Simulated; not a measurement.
# Worked example: self-consistent single point of a (001) slab of CdS (cut from a parent of space group no. 186; 8 atoms in the cell) in the unnamed code

Method of the run: revPBE, default PAW files made with PBE (plane waves; the unnamed code).

The input file:

Input for the unnamed code:
```yaml
crystal:
  lattice:
    - [4.096086, 0.000000, 0.000000]
    - [-2.048044, 3.547315, 0.000000]
    - [0.000000, 0.000000, 23.004000]
  atoms:
    - { symbol: Cd, position: [0.000000, 0.000000, 0.555316] }
    - { symbol: Cd, position: [0.000000, 0.000000, 0.260824] }
    - { symbol: Cd, position: [0.666667, 0.333333, 0.408177] }
    - { symbol: Cd, position: [0.333333, 0.666667, 0.702669] }
    - { symbol: S, position: [0.000000, 0.000000, 0.444679] }
    - { symbol: S, position: [0.000000, 0.000000, 0.739176] }
    - { symbol: S, position: [0.666667, 0.333333, 0.298100] }
    - { symbol: S, position: [0.333333, 0.666667, 0.592593] }
basis:
  ecutwfc: 420.0
kpoints:
  mp_grid:
    grid: [9, 9, 1]
hamiltonian:
  xc: revpbe
  pseudopotentials:
    kind: paw
scf:
  occupations:
    method: cold
    width: 0.136
output:
  forces: true
  eigenvalues: true
  stress: true
```

Log, with long lists cut:

```
WARN the atoms were moved onto the symmetric positions of the space group found under crystal.symmetry.tolerance 1.0e-5 (fractional …
WARN dft: RAYON_NUM_THREADS=1 ignored (pool sized by the plan → 1); use --threads N
Pseudopotentials: kind: paw
Pseudopotential: Cd, paw, valence charge 20
Pseudopotential: S, paw, valence charge 6
Crystal: 8 atoms, lattice volume = 334.251 Å³
Basis set: ecut = 420 eV, 6521 PW (Γ), exchange–correlation on 60×60×320 points (8 copies of the dense FFT grid, shifted against one another)
Bands: 63, of which v1, the nominal top of the filled ones, is band 52 counted from 1 (51 counted from 0)
Symmetry: 6 space group operations
Space group: P3m1 (ITA 156), of the structure as read, at distance tolerance 6.9e-5 Å
k-points: 12 of 81 (time reversal used)
PAW frozen core: Cd, regenerated for the run's functional, and the local potential with it
PAW frozen core: S, regenerated for the run's functional, and the local potential with it
Initial density: superposition of atomic densities (neutral atoms: chi_scale 0, normalization atom), corrected by the library's trained network
Initial wavefunctions: pseudopotential atomic-orbital guess
Eigensolver: davidson
Functional: x = revpbe(κ = 1.245, μ = 0.2195149727645171), c = pbe(β = 0.06672455060314922)
SCF iter   1: F=—  HF=-36663.681261 eV  |F-HF|=—  |Δ(HF+E_count)|=         —  Δρ=7.78e-3  dr2=5.21e0  ethr=1.77e-3  ⟨swp⟩=11.5  Hψ=3771  notcnv=0  defer=3
all-band conjugate gradients solve this SCF's bands
preconditioner: auto → Resta (q_TF=auto, 2.246 Å⁻¹)
SCF iter   2: F=—  HF=-36665.234152 eV  |F-HF|=—  |Δ(HF+E_count)|=    1.55e0  S|Δr|=   8.50e-5  Δρ=3.17e-2  dr2=9.02e1  ethr=1.77e-3  ⟨swp⟩=3.0  Hψ=1034  notcnv=0  defer=59  recentre
preconditioner: auto → LDOS
SCF iter   3: F=—  HF=-36663.501493 eV  |F-HF|=—  |Δ(HF+E_count)|=    1.73e0  S|Δr|=   2.03e-2  Δρ=6.67e-3  dr2=4.52e0  ethr=1.77e-3  ⟨swp⟩=2.7  Hψ=999  notcnv=0  defer=32
   [... lines left out ...]
SCF iter  15: F=—  HF=-36663.034397 eV  |F-HF|=—  |Δ(HF+E_count)|=   1.38e-5  S|Δr|=    0.00e0  Δρ=8.90e-5  dr2=7.22e-5  ethr=1.71e-7  ⟨swp⟩=2.0  Hψ=1104  notcnv=0  defer=38
SCF iter  16: F=—  HF=-36663.034447 eV  |F-HF|=—  |Δ(HF+E_count)|=   4.99e-5  S|Δr|=    0.00e0  Δρ=9.09e-5  dr2=5.04e-4  ethr=6.94e-8  ⟨swp⟩=2.0  Hψ=1144  notcnv=0  defer=38
SCF iter  17: F=—  HF=-36663.034438 eV  |F-HF|=—  |Δ(HF+E_count)|=   9.23e-6  S|Δr|=    0.00e0  Δρ=3.75e-5  dr2=8.54e-5  ethr=6.94e-8  ⟨swp⟩=1.0  Hψ=710  notcnv=0  defer=38
SCF iter  18: F=—  HF=-36663.034436 eV  |F-HF|=—  |Δ(HF+E_count)|=   1.78e-6  S|Δr|=    0.00e0  Δρ=9.19e-6  dr2=4.07e-6  ethr=6.94e-8  ⟨swp⟩=1.0  Hψ=710  notcnv=0  defer=38
SCF iter  19: F=—  HF=-36663.034436 eV  |F-HF|=—  |Δ(HF+E_count)|=   9.95e-8  S|Δr|=    0.00e0  Δρ=2.85e-6  dr2=4.57e-7  ethr=3.91e-9  ⟨swp⟩=1.0  Hψ=708  notcnv=0  defer=38
SCF iter  20: F=-36663.034436 eV  HF=-36663.034436 eV  |F-HF|=2.10e-8  |Δ(HF+E_count)|=   1.01e-8  S|Δr|=    0.00e0  Δρ=1.05e-6  dr2=2.35e-8  ethr=9.62e-11  ⟨swp⟩=13.8  Hψ=3400  notcnv=0
SCF 1 converged in 20 iterations: F = -36663.034436 eV  dr2 = 2.35e-8
SCF converged after 20 iterations
Stability not checked (fill_not_monotonic)
Free energy (F): -36663.034436 eV
Harris-Foulkes:  -36663.034436 eV  (|F-HF|=2.10e-8)
Internal energy: -36663.055279 eV  (E = F + TS)
E sigma→0 (E₀):  -36663.041384 eV
Entropy (-TS):   0.020842 eV (2.605 meV/atom)
Fermi energy:    2.715690 eV
--- Per-component energies (eV) ---
  E_band       = -2552.598369
  E_kinetic    = 2446.229436
  E_local      = -62444.400844  (includes V_loc(G=0)·N_el)
  E_nonlocal   = 244.296454
  E_hartree    = 30307.418985
  E_xc         = -1096.392083
  E_vxc        = -1234.868629  (∫ρ·V_xc dr)
  E_paw        = -18767.218433  (= ΣΔE_a)
  E_vpaw       = -2178.688032  (= ΣTr[D̂ρ^β])
  E_aug_tail   = 0.000064  (compensation charges beyond the density's cutoff)
  E_ewald      = 12647.443121
  E_core_change = -0.431980  (= ΣΔE_core)
  E_smearing   = 0.020842  (= −TS)
  E_closure    = -0.000000  (closes the sum)
  Σ components = -36663.034436   (vs F -36663.034436, Δ=0.00e0)
--- Forces (eV/Å), atoms counted from 1 ---
  atom   1  Cd     0.00000000    -0.00000000     0.50729982
  atom   2  Cd    -0.00000000     0.00000000     0.08359559
  atom   3  Cd     0.00000000    -0.00000000     0.52727611
  atom   4  Cd     0.00000000     0.00000000     0.49688376
  atom   5  S     -0.00000000     0.00000000    -0.37639732
  atom   6  S      0.00000000    -0.00000000     0.26810353
  atom   7  S     -0.00000000    -0.00000000    -0.87295670
  atom   8  S     -0.00000000     0.00000000    -0.63383608
  max |Σ_I F_I| component: 3.13e-5 eV/Å
--- Stress (GPa, compression-positive) ---
        2.418231      -0.000000       0.000000
       -0.000000       2.418231       0.000000
        0.000000       0.000000       2.802436
  P = ⅓ Tr σ = 2.5463 GPa (25.463 kbar)
  The stress holds the Pulay correction. Without it, at fixed plane waves, as pw.x and ABINIT print it: P = 2.5234 GPa
--- Band table (eV; the first three rows and the last of 12) ---
  k-point 0: bands = ["-100.9065", "-99.9953", "-99.0185", "-98.2797", "-62.0402", "-61.9457", "-61.9457", "-61.0969", "-61.0551", "-61.0551", "-60.1114", "-60.0827", "-60.0827", "-59.3493", "-59.3472", "-59.3472", "-11.6017", "-10.6459", "-9.6810", [...]
  k-point 1: bands = ["-100.9065", "-99.9953", "-99.0185", "-98.2797", "-62.0402", "-61.9458", "-61.9457", "-61.0969", "-61.0551", "-61.0551", "-60.1114", "-60.0828", "-60.0828", "-59.3493", "-59.3473", "-59.3473", "-11.5674", "-10.6124", "-9.6476", [...]
  k-point 2: bands = ["-100.9065", "-99.9953", "-99.0185", "-98.2797", "-62.0402", "-61.9459", "-61.9458", "-61.0969", "-61.0553", "-61.0551", "-60.1114", "-60.0830", "-60.0828", "-59.3493", "-59.3475", "-59.3473", "-11.4804", "-10.5276", "-9.5632", [...]
  k-point 11: bands = ["-100.9065", "-99.9953", "-99.0185", "-98.2797", "-62.0402", "-61.9461", "-61.9461", "-61.0968", "-61.0555", "-61.0554", "-60.1114", "-60.0832", "-60.0831", "-59.3492", "-59.3477", "-59.3476", "-11.2765", "-10.3285", [...]
```

The run converged in 20 iterations.

The starting cell was generated: these elements placed on a structure prototype, without a prior relaxation; it need not be a known phase or ordering of this composition. The slab is cut from that crystal, and its faces are unrelaxed. Its lattice was rescaled in the plane by a random factor within 2.5 % of one. Spin polarisation is off, though cut faces can carry moments; the slab shows no gap. The two faces of this cut differ, and no dipole correction was used.

Cost on one core of a shared machine: roughly 30 s.
